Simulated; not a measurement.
# Lattice dynamics of Li2Sb2C (built on the sites of a database entry of Li2CN2)

How does Li2Sb2C (built on the sites of a database entry of Li2CN2) vibrate, and is this structure a minimum?

Main program and level: unnamed code; DFT PBEsol, scalar-relativistic, plane waves, PAW.

Report form: the programs' logs are mostly left out.

The structure was built from a prototype and need not be the compound's stable phase.

## 1. Starting point

It takes space group I4/mmm (No. 139, tetragonal). Conventional cell: a = 4.357 Å, b = 4.357 Å, c = 10.243 Å, α = 90.00°, β = 90.00°, γ = 90.00°. Nearest to Li lie 4 Sb at 2.44 Å. Nearest to C lie 2 Sb at 1.45 Å. Nearest to Sb lie 1 C at 1.45 Å and 4 Li at 2.44 Å. Farther neighbours are not listed.

As a file:

```cif
data_structure
_symmetry_space_group_name_H-M 'I4/mmm'
_symmetry_Int_Tables_number 139
_cell_length_a 4.3570
_cell_length_b 4.3570
_cell_length_c 10.2431
_cell_angle_alpha 90.000
_cell_angle_beta 90.000
_cell_angle_gamma 90.000
_cell_volume 194.45
loop_
_atom_site_label
_atom_site_type_symbol
_atom_site_symmetry_multiplicity
_atom_site_Wyckoff_symbol
_atom_site_fract_x
_atom_site_fract_y
_atom_site_fract_z
_atom_site_occupancy
Li1 Li 4 d 0.00000 0.50000 0.25000 1
C1 C 2 a 0.00000 0.00000 0.00000 1
Sb1 Sb 4 e 0.00000 0.00000 0.14190 1
```

## 2. Rough relaxation

A rough relaxation comes first, because large forces or stress need no tight tolerances yet.

input.yaml reads:

```yaml
crystal:
  lattice:
    - [-2.17848, 2.17848, 5.12153]
    - [2.17848, -2.17848, 5.12153]
    - [2.17848, 2.17848, -5.12153]
  atoms:
    - { symbol: Li, position: [0.75, 0.25, 0.5] }
    - { symbol: Li, position: [0.25, 0.75, 0.5] }
    - { symbol: C, position: [0.0, 0.0, 0.0] }
    - { symbol: Sb, position: [0.1419, 0.1419, 0.0] }
    - { symbol: Sb, position: [0.8581, 0.8581, 0.0] }
kpoints:
  mp_grid: { grid: [6, 6, 6] }
hamiltonian:
  xc: pbesol
scf:
  occupations: { method: gaussian, width: 0.1 }
output:
  forces: true
  stress: true
  eigenvalues: true
relax:
  adjacent_minimum: "off"
  f_tol: 0.05
  max_steps: 80
  cell: { stress_tol: 0.5 }
```

Command:

```
> dft run input.yaml --threads 8 --pin off --max-ram 14336MiB --backend cpu --events-out ev --progress --plain --runs-dir out
```

Elapsed: 12 s, on 8 threads of Arm Neoverse V2, shared host; peak memory 0.66 GiB; 85 s of CPU time.

The steps of the relaxation:

| step | energy less that of the first step (eV) | largest force component (eV/Å) | pressure (GPa) | volume (Å³) |
| --- | --- | --- | --- | --- |
| 1 | 0.0000 | 40.9823 | 81.18 | 97.22 |
| 2 | -12.4069 | 8.0152 | 30.82 | 104.58 |
| 3 | -14.3615 | 3.9352 | 17.29 | 116.05 |
| 4 | -15.5632 | 0.9910 | 6.68 | 132.19 |
| 5 | -15.8954 | 0.0011 | 1.38 | 146.80 |
| 6 | -15.9202 | 0.1446 | -0.16 | 152.59 |
| 7 | -15.9212 | 0.0670 | -0.10 | 152.71 |
| 8 | -15.9217 | 0.0012 | 0.00 | 152.62 |
| 9* | -16.1229 | 0.0223 | 1.76 | 152.62 |
| 10 | -16.1936 | 0.0291 | 0.68 | 161.57 |
| 11 | -16.2158 | 0.0237 | 0.00 | 168.47 |
| 12 | -16.2190 | 0.0285 | -0.11 | 169.58 |
| 13 | -16.2215 | 0.0533 | -0.09 | 169.02 |
| 14 | -16.2240 | 0.0441 | -0.02 | 167.40 |
| 15* | -16.2355 | 0.0403 | 0.01 | 167.40 |

Relaxation steps marked * repeat the geometry before them on a plane-wave basis chosen anew for their cell, so energy and pressure can jump there.

Forces are held to the 16 operations that the run works with; a distortion that breaks them can't arise in this run.

```
     cell as run  before   after   change
           a (Å)   5.977   6.751  +13.0 %
           b (Å)   5.977   6.751  +13.0 %
           c (Å)   5.977   6.751  +13.0 %
           α (°)  137.25  131.83   -3.9 %
           β (°)  137.25  131.83   -3.9 %
           γ (°)   62.06   70.50  +13.6 %
volume (Å³/atom)   19.44   33.48  +72.2 %
```

The atoms that moved most (Å, as changes of fractional coordinates times the final cell):

| atom | dx | dy | dz | length |
| --- | --- | --- | --- | --- |
| Sb4 | 0.000 | 0.000 | 0.403 | 0.403 |
| Sb5 | 0.000 | 0.000 | -0.403 | 0.403 |

Final coordinates:

```xyz
5
Lattice="-2.7551 2.7551 5.5134 2.7551 -2.7551 5.5134 2.7551 2.7551 -5.5134" Properties=species:S:1:pos:R:3 pbc="T T T"
Li    0.0000    2.7551    2.7567
Li    2.7551    0.0000    2.7567
C     0.0000    0.0000    0.0000
Sb    0.0000    0.0000    1.9677
Sb    0.0000    0.0000    9.0592
```

Numbers from this step:

```yaml
pressure: 0.01326 GPa
volume_per_atom: 33.48 Å³
gap_on_the_k_mesh: 0.05224 eV
direct_gap_on_mesh: 0.05224 eV
```

In this step the volume went from 19.44 to 33.48 Å³/atom.

## 3. Relaxation, k-mesh 8×8×8, smearing width 0.01 eV

The cell and atoms are relaxed, since residual forces and stress would shift the frequencies.

input.yaml reads:

```yaml
crystal:
  lattice:
    - [-2.7550704183, 2.7550704183, 5.513444724]
    - [2.7550704183, -2.7550704183, 5.513444724]
    - [2.7550704183, 2.7550704183, -5.513444724]
  atoms:
    - { symbol: Li, position: [0.75, 0.25, 0.5] }
    - { symbol: Li, position: [0.25, 0.75, 0.5] }
    - { symbol: C, position: [0.0, 0.0, 0.0] }
    - { symbol: Sb, position: [0.1784423136, 0.1784423136, 0.0] }
    - { symbol: Sb, position: [0.8215576864, 0.8215576864, 0.0] }
kpoints:
  mp_grid: { grid: [8, 8, 8] }
hamiltonian:
  xc: pbesol
scf:
  occupations: { method: gaussian, width: 0.01 }
output:
  forces: true
  stress: true
  eigenvalues: true
relax:
  adjacent_minimum: "off"
  f_tol: 0.005
  max_steps: 80
  cell: { stress_tol: 0.05 }
```

It took 12 s on 8 threads; peak memory 0.74 GiB; 85 s of CPU time.

Relaxation path:

| step | energy less that of the first step (eV) | largest force component (eV/Å) | pressure (GPa) | volume (Å³) |
| --- | --- | --- | --- | --- |
| 1 | 0.0000 | 0.0303 | 0.02 | 167.40 |
| 2 | -0.0003 | 0.0039 | 0.00 | 167.20 |
| 3 | -0.0013 | 0.0290 | -0.03 | 166.58 |
| 4 | -0.0037 | 0.0128 | -0.02 | 164.34 |
| 5 | -0.0038 | 0.0083 | 0.00 | 164.12 |
| 6 | -0.0038 | 0.0005 | 0.00 | 164.01 |
| 7* | -0.0035 | 0.0012 | 0.00 | 164.01 |

Relaxation steps marked * repeat the geometry before them on a plane-wave basis chosen anew for their cell, so energy and pressure can jump there.

The run keeps the 16 symmetry operations that it works with, so distortions that break them were not tested.

```
conventional cell, symmetrised  before   after  change
                         a (Å)   5.510   5.595  +1.5 %
                         b (Å)   5.510   5.595  +1.5 %
                         c (Å)  11.027  10.477  -5.0 %
              volume (Å³/atom)   33.48   32.80  -2.0 %
```

The atoms that moved most (Å, as changes of fractional coordinates times the final cell):

| atom | dx | dy | dz | length |
| --- | --- | --- | --- | --- |
| Sb4 | 0.000 | 0.000 | 0.101 | 0.101 |
| Sb5 | 0.000 | 0.000 | -0.101 | 0.101 |

Final coordinates:

```cif
data_structure
_symmetry_space_group_name_H-M 'P 1'
_symmetry_Int_Tables_number 1
_cell_length_a 6.5647
_cell_length_b 6.5647
_cell_length_c 6.5647
_cell_angle_alpha 129.549
_cell_angle_beta 129.549
_cell_angle_gamma 74.129
_cell_volume 164.01
loop_
_atom_site_label
_atom_site_type_symbol
_atom_site_fract_x
_atom_site_fract_y
_atom_site_fract_z
_atom_site_occupancy
Li1 Li 0.75000 0.25000 0.50000 1
Li2 Li 0.25000 0.75000 0.50000 1
C3 C 0.00000 0.00000 0.00000 1
Sb4 Sb 0.18812 0.18812 0.00000 1
Sb5 Sb 0.81188 0.81188 0.00000 1
```

Numbers from this step:

* pressure: -0.002301 GPa
* volume per atom: 32.80 Å³
* gap on the k-mesh: 0.01783 eV
* direct gap on mesh: 0.05737 eV

In this step the volume went from 33.48 to 32.80 Å³/atom.

## 4. Bringing the structure to rest, k-mesh 10×10×10, smearing width 0.1 eV

The relaxation is repeated from its end, on the mesh and smearing that suit the cell and gap now reached.

input.yaml, the sections that differ from step 3:

```yaml
crystal:
  lattice:
    - [-2.7977457154, 2.7977457154, 5.2383527932]
    - [2.7977457154, -2.7977457154, 5.2383527932]
    - [2.7977457154, 2.7977457154, -5.2383527932]
  atoms:
    - { symbol: Li, position: [0.75, 0.25, 0.5] }
    - { symbol: Li, position: [0.25, 0.75, 0.5] }
    - { symbol: C, position: [0.0, 0.0, 0.0] }
    - { symbol: Sb, position: [0.188124708, 0.188124708, 0.0] }
    - { symbol: Sb, position: [0.811875292, 0.811875292, 0.0] }
kpoints:
  mp_grid: { grid: [10, 10, 10] }
scf:
  occupations: { method: gaussian, width: 0.1 }
# hamiltonian, output, relax: as in step 3
```

The job ended after 5.8 s (8 threads; peak memory 0.81 GiB; 43 s of CPU time).

Little changed from the start: no atom moved by 0.005 Å and no cell edge by 0.1 %.

Numbers from this step:

| Item | Value |
| --- | --- |
| pressure | -0.005505 GPa |
| gap on the k-mesh | 0 eV |

In this step the volume went from 32.80 to 32.80 Å³/atom.

## 5. Relaxing to small forces for the phonons

Phonons need a cell at rest on their own settings, so the relaxation is repeated with tight tolerances on forces and stress on the k mesh and occupations of the first response run.

input.yaml, the sections that differ from step 4:

```yaml
kpoints:
  mp_grid: { grid: [12, 12, 12] }
scf:
  occupations: { method: methfessel_paxton, width: 0.2 }
relax:
  adjacent_minimum: "off"
  f_tol: 0.001
  max_steps: 60
  cell: { stress_tol: 0.01 }
# crystal, hamiltonian, output: as in step 4
```

The job ended after 12 s (8 threads; peak memory 0.97 GiB).

Little changed from the start: no atom moved by 0.005 Å and no cell edge by 0.1 %.

This step gave:

```yaml
pressure: -0.001033 GPa
```

The largest force component left is 0.36 meV/Å and the pressure is -0.001 GPa, within the tolerances set. The cell now holds 32.80 Å³/atom.

## 6. Zone-centre response

The zone centre comes first: it holds the modes that light can see, as far as symmetry allows. No field response is asked, since the mesh shows no gap.

input.yaml reads:

```yaml
crystal:
  lattice:
    - [-2.7976041163, 2.7976041163, 5.2382732829]
    - [2.7976041163, -2.7976041163, 5.2382732829]
    - [2.7976041163, 2.7976041163, -5.2382732829]
  atoms:
    - { symbol: Li, position: [0.75, 0.25, 0.5] }
    - { symbol: Li, position: [0.25, 0.75, 0.5] }
    - { symbol: C, position: [0.0, 0.0, 0.0] }
    - { symbol: Sb, position: [0.1881036161, 0.1881036161, 0.0] }
    - { symbol: Sb, position: [0.8118963839, 0.8118963839, 0.0] }
kpoints:
  mp_grid: { grid: [12, 12, 12] }
hamiltonian:
  xc: pbesol
scf:
  occupations: { method: methfessel_paxton, width: 0.2 }
output:
  eigenvalues: true
phonons:
  method: dfpt
```

Run time: 1.7 min. Hardware: 8 threads; peak memory 4 GiB; 13 min of CPU time.

Numbers from this step:

- sum-rule residual before enforcement: 6.82e-5 eV/Å²
- point group: 4/mmm
- highest optical mode at the zone centre (no LO-TO term): 860.5 cm⁻¹
- lowest optical zone-centre mode: -10.55 cm⁻¹

Patterns of degenerate modes are one choice out of their space. Modes at Γ, with each element's share of the kinetic energy (negative means imaginary):

```
mode  frequency (cm⁻¹)  symmetry  Li %  C %  Sb %
   1             -10.6        Eg     7    0    93
   2             -10.6        Eg     7    0    93
   3               0.0  acoustic     5    4    90
   4               0.0  acoustic     5    4    90
   5               0.0  acoustic     5    4    90
   6              84.5       A2u    95    0     5
   7             109.3       B1g   100    0     0
   8             185.0        Eu     5   92     3
   9             185.0        Eu     5   92     3
  10             225.0       A1g     0    0   100
  11             289.7        Eg    93    0     7
  12             289.7        Eg    93    0     7
  13             290.3        Eu    90    3     7
  14             290.3        Eu    90    3     7
  15             860.5       A2u     0   96     4
```

Displacements in mode 6 (84.5 cm⁻¹), the largest set to 1:
```
Li1  0.00  0.00  1.00
Li2  0.00  0.00  1.00
C3   0.00  0.00 -0.01
Sb4  0.00  0.00 -0.06
Sb5  0.00  0.00 -0.06
```

Displacements in mode 10 (225.0 cm⁻¹), the largest set to 1:
```
Li1  0.00  0.00  0.00
Li2  0.00  0.00  0.00
C3   0.00  0.00  0.00
Sb4  0.00  0.00 -1.00
Sb5  0.00  0.00  1.00
```

Before it was imposed, the acoustic sum rule was missed by 6.8e-5 eV/Å². Small misses are needed for a sound result but don't prove that mesh and cutoff are converged. The lowest optical mode is imaginary, 10.6i cm⁻¹, so the energy falls along it.

## 7. Response at finite wavevector

Stability and thermal properties need the whole zone. Linear response on a 2×2×2 q mesh gives force constants as far as a supercell of that size would.

input.yaml: that of step 6 with these lines changed.

```diff
@@ -21 +21,10 @@
   method: dfpt
+  qmesh: [2, 2, 2]
+  temperatures: { t_max: 1000, t_step: 50 }
+  qpath:
+    path:
+      - [[0.0, 0.0, 0.0], [0.0, 0.0, 0.5], [0.25, 0.25, 0.25], [0.0, 0.5, 0.0], [0.0, 0.0, 0.0], [0.5, 0.5, -0.5], [0.32130767, 0.67869233, -0.32130767]]
+      - [[-0.32130767, 0.32130767, 0.32130767], [0.0, 0.0, 0.0]]
+      - [[0.0, 0.0, 0.5], [-0.14261533, 0.14261533, 0.5]]
+      - [[0.5, 0.5, -0.14261533], [0.5, 0.5, -0.5]]
+    npoints: 10
```

Elapsed: 9.2 min, on 8 threads; peak memory 4.5 GiB; 72 min of CPU time.

This step gave:

- sum-rule residual before enforcement: 5.11e-5 eV/Å²
- lowest frequency on the path: -42.36 cm⁻¹
- highest frequency on the path or at a solved wavevector: 992.6 cm⁻¹
- lowest mode on the q mesh (acoustic modes at Γ apart): -40.45 cm⁻¹

Frequencies (cm⁻¹) solved at each irreducible wavevector; negative means imaginary. Frequencies by wavevector, by row:

```
q in reciprocal lattice units  star  mode 1  mode 2  mode 3  mode 4  mode 13  mode 14  mode 15
                        0 0 0     1   -10.6   -10.6       0       0    290.3    290.3    860.5
                     0 0 -0.5     2   -40.5      -3    49.7    76.5    265.3    307.9    925.4
                     0 -0.5 0     4   -21.4    -7.3    12.2      55    289.7    294.6    966.5
               -0.5 -0.5 -0.5     1   -12.1   -12.1   -10.3   -10.3    300.1    300.1    991.8
```

Interpolated from a 2×2×2 q mesh. Phonon branches along the path, in cm⁻¹:

```csv
point,branch 1,branch 2,branch 3,branch 4,branch 12,branch 13,branch 14,branch 15
Γ,-10,-10,0,0,290,290,290,860
halfway,-32,-27,35,51,276,279,299,914
X,-40,-3,50,76,260,265,308,925
halfway,-30,31,46,76,260,266,301,925
P,28,28,44,76,267,274,288,925
halfway,24,31,32,60,275,280,291,946
N,-21,-7,12,55,280,290,295,967
halfway,-18,-5,8,35,287,287,295,915
Γ,-10,-10,0,0,290,290,290,860
halfway,-14,-14,10,10,284,299,299,929
M,-12,-12,-10,-10,286,300,300,992
halfway,-18,-15,-9,30,285,295,301,993
S,-37,-21,-4,40,283,284,302,986
jump to S0,-37,-21,-4,40,283,284,302,986
halfway,-37,-20,-8,35,282,285,297,921
Γ,-10,-10,0,0,290,290,290,860
jump to X,-40,-3,50,76,260,265,308,925
halfway,-39,-13,50,74,262,267,307,932
R,-34,-23,49,67,266,273,306,950
jump to G′,-34,-23,49,67,266,273,306,950
halfway,-24,-15,34,36,279,291,301,989
M,-12,-12,-10,-10,286,300,300,992
```

(Continued in part 2 of 2.)

[Logs are printed without paths, hosts, clocks, repeated set-up lines and the standing remarks that a program may print on its own settings, such as how far it seeks lower states.]

[Hosts, paths, dates, database ids (printed as entryN), source tags and the programs' standing remarks are cut or masked in the printed files.]
